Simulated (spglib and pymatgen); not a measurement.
This cell was written in a non-standard basis with a shifted origin.

```
CELL_PARAMETERS angstrom
      4.25154     0.00000     0.00000
     -2.12577     6.37731    -5.04578
      2.12577     2.12577     5.04578
ATOMIC_POSITIONS crystal
  Ge 0.30652 0.28105 0.91902
  Ge 0.54634 0.90096 0.05929
  Ge 0.54634 0.40096 0.55929
  Ge 0.30652 0.78105 0.41902
  Pd 0.17643 0.96600 0.86415
  Pd 0.67643 0.21600 0.11415
  Pd 0.67643 0.71600 0.61415
  Pd 0.17643 0.46600 0.36415
  Tb 0.92643 0.09100 0.48915
  Tb 0.92643 0.59100 0.98915
```

**Question.** Determine the space group and list the independent atoms.

**Answer.** Tetragonal, point group 4/mmm, Pearson symbol tI10; the primitive cell holds 5 atoms. Sites, in one of the equivalent choices of origin:

Space group I4/mmm (No. 139); a = b = 4.2515 Å, c = 10.0915 Å, α = β = γ = 90.00°

```tsv
atom	site	symmetry	x	y	z
Tb	2a	4/mmm	0.0000	0.0000	0.0000
Ge	4e	4mm	0.0000	0.0000	0.3801
Pd	4d	-4m2	0.0000	0.5000	0.2500
```

Coordinates from mp-5351 of the Materials Project (computed, not measured). (spglib and pymatgen; tolerance 0.01 Å.)
